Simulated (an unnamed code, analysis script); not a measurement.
# Fixed-spin-moment curve of TiBr2

Is TiBr2 magnetic, nearly magnetic or plainly paramagnetic? E(M) and M(B) tell.

Calculated with the unnamed code; r²SCAN with U = 3 eV on Ti d, PAW (JTH files).

Most raw output is cut from this account.

The database entry behind the starting cell has ideal inner coordinates that were not refined, so it need not match the best structure at ambient conditions.

**1. Starting point**

The structure is trigonal, space group P-3m1 (No. 164). Conventional cell: a = 3.629 Å, b = 3.629 Å, c = 6.492 Å, α = 90.00°, β = 90.00°, γ = 120.00°. Nearest to Ti lie 6 Br at 2.65 Å. Nearest to Br lie 3 Ti at 2.65 Å. Farther neighbours and most contacts between anions are not listed.

As a file:

```cif
data_structure
_symmetry_space_group_name_H-M 'P-3m1'
_symmetry_Int_Tables_number 164
_cell_length_a 3.6290
_cell_length_b 3.6290
_cell_length_c 6.4920
_cell_angle_alpha 90.000
_cell_angle_beta 90.000
_cell_angle_gamma 120.000
_cell_volume 74.04
loop_
_atom_site_label
_atom_site_type_symbol
_atom_site_symmetry_multiplicity
_atom_site_Wyckoff_symbol
_atom_site_fract_x
_atom_site_fract_y
_atom_site_fract_z
_atom_site_occupancy
Ti1 Ti 1 a 0.00000 0.00000 0.00000 1
Br1 Br 2 d 0.33333 0.66667 0.25000 1
```

**2. Two spin channels first**

The work starts on two spin channels, which tell the size of the moments.

File input.yaml:

```yaml
crystal:
  lattice:
    - [3.629, 0.0, 0.0]
    - [-1.8145, 3.1428061903, 0.0]
    - [0.0, 0.0, 6.492]
  atoms:
    - { symbol: Ti, position: [0.0, 0.0, 0.0], spin: 1.0 }
    - { symbol: Br, position: [0.3333333333, 0.6666666667, 0.25] }
    - { symbol: Br, position: [0.6666666667, 0.3333333333, 0.75] }
magnetization:
  spin_polarized: true
kpoints:
  mp_grid: { grid: [6, 6, 3] }
hamiltonian:
  xc: r2scan
  pseudopotentials: { kind: paw, source: jth }
  hubbard: { sites: [{ species: Ti, l: d, u_eff: 3.0 }] }
scf:
  occupations: { method: fermi_dirac, width: 0.05 }
  max_iter: 120
  convergence: { dr2_threshold: 1.0e-08 }
```

Started as:

```bash
$ dft run input.yaml --threads 1 --pin off --max-ram 2048MiB --backend cpu --events-out ev --progress --plain --runs-dir out
```

Run time: 14 min. Hardware: 1 thread of Arm Neoverse N1, shared host; peak memory 2 GiB.

Spin moment in the atom's sphere by atom:

| atom | spin moment in the atom's sphere (μB) |
| --- | --- |
| Ti1 | 1.62 |
| Br2 | 0.01 |
| Br3 | 0.01 |

Tables count atoms from 1; parts of the log count from 0.

The run ends ferromagnetic, with a net moment of 2 μB a cell. With one Ti atom carrying the moment, parallel order of its images is forced by the cell, not found.

**3. Without spin**

The state without spin is the zero of E(M).

input.yaml, the sections that differ from step 2:

```yaml
crystal:
  lattice:
    - [3.629, 0.0, 0.0]
    - [-1.8145, 3.1428061903, 0.0]
    - [0.0, 0.0, 6.492]
  atoms:
    - { symbol: Ti, position: [0.0, 0.0, 0.0] }
    - { symbol: Br, position: [0.3333333333, 0.6666666667, 0.25] }
    - { symbol: Br, position: [0.6666666667, 0.3333333333, 0.75] }
basis:
  ecutwfc: 1230.0
output:
  eigenvalues: true
# kpoints, hamiltonian, scf: as in step 2
# magnetization: removed
```

Wall time 50 s (1 thread); peak memory 1.3 GiB.

The free collinear run lies 2007 meV below it.

**4. Total moment fixed at 0.371 μB**

Two Fermi levels, one a spin, hold the total moment exactly, which reaches states that a free run would leave.

input.yaml, the sections that differ from step 3:

```yaml
crystal:
  lattice:
    - [3.629, 0.0, 0.0]
    - [-1.8145, 3.1428061903, 0.0]
    - [0.0, 0.0, 6.492]
  atoms:
    - { symbol: Ti, position: [0.0, 0.0, 0.0], spin: 0.371 }
    - { symbol: Br, position: [0.3333333333, 0.6666666667, 0.25] }
    - { symbol: Br, position: [0.6666666667, 0.3333333333, 0.75] }
magnetization:
  spin_polarized: true
  initial_magnetization: 0.371
  spin_locking: { lock_magnetization: hard }
# kpoints, hamiltonian, scf, basis: as in step 3
# output: removed
```

The job ended after 11 min (1 thread; peak memory 1.7 GiB).

The run was cut off at the time left to it in the session, and no result is taken from it.

**5. Total moment fixed at 0.743 μB**

input.yaml, the sections that differ from step 4:

```yaml
crystal:
  lattice:
    - [3.629, 0.0, 0.0]
    - [-1.8145, 3.1428061903, 0.0]
    - [0.0, 0.0, 6.492]
  atoms:
    - { symbol: Ti, position: [0.0, 0.0, 0.0], spin: 0.743 }
    - { symbol: Br, position: [0.3333333333, 0.6666666667, 0.25] }
    - { symbol: Br, position: [0.6666666667, 0.3333333333, 0.75] }
magnetization:
  spin_polarized: true
  initial_magnetization: 0.743
  spin_locking: { lock_magnetization: hard }
# kpoints, hamiltonian, scf, basis: as in step 4
```

The job ended after 11 min (1 thread; peak memory 1.7 GiB).

The run was cut off at the time left to it in the session, and no result is taken from it.

**6. Other settings**

A test of how the program answers to a changed input.

input.yaml, the sections that differ from step 5:

```yaml
crystal:
  lattice:
    - [3.629, 0.0, 0.0]
    - [-1.8145, 3.1428061903, 0.0]
    - [0.0, 0.0, 6.492]
  atoms:
    - { symbol: Ti, position: [0.0, 0.0, 0.0], spin: 1.486 }
    - { symbol: Br, position: [0.3333333333, 0.6666666667, 0.25] }
    - { symbol: Br, position: [0.6666666667, 0.3333333333, 0.75] }
magnetization:
  spin_polarized: true
  initial_magnetization: 1.486
  spin_locking: { lock_magnetization: hard }
  noncollinear: true
scf:
  occupations: { method: fermi_dirac, width: 0.05 }
  max_iter: 60
  convergence: { dr2_threshold: 1.0e-08 }
# kpoints, hamiltonian, basis: as in step 5
```

The job ended after 0.03 s (1 thread; peak memory 0.032 GiB).

The run ended with an error.

The program's message: “Error: 3 input errors — fix all and re-run”

The change that led to it: magnetization.

[Logs and program files are shortened in this print: banners, set-up blocks, solver, clock and traceback lines can be left out without a mark of their own.]

[Logs are printed without paths, hosts, clocks, repeated set-up lines and the standing remarks that a program may print on its own settings, such as how far it seeks lower states.]

[Hosts, paths, dates, database ids (printed as entryN), source tags and the programs' standing remarks are cut or masked in the printed files.]
